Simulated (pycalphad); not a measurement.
CALPHAD calculation (pycalphad, COST 507 light-alloy database (1999)), 1 atm. These are 1990s assessments: newer ones move some temperatures and phases. Amounts are mole fractions of atoms.

Question: Give the equilibrium state of Mg-48.8Cu (at.%) at 800 K.

Answer: 
```
T = 800.00 K, P = 101325 Pa, N = 1 mol of atoms
G = -44130 J/mol, H = 3595 J/mol, S = 59.66 J/(mol K)  (SER reference)
chemical potentials (J/mol): Mg -40086, Cu -48374
phase             fraction      x(Mg)      x(Cu)
CUMG2               0.5053     0.6667     0.3333
LAVES_C15           0.4947     0.3540     0.6460
```

Question: Give the equilibrium state of Mg-48.8Cu (at.%) at 925 K.

Answer: LIQUID, fraction 0.914, with 47.3 Cu at.%; LAVES_C15, fraction 0.086, with 65.1 Cu at.%.

Database names, with the compositions (at.%) that they take in these runs: LAVES_C15: Cu 64-67 Mg 33-36; CUMG2: Mg 67 Cu 33.
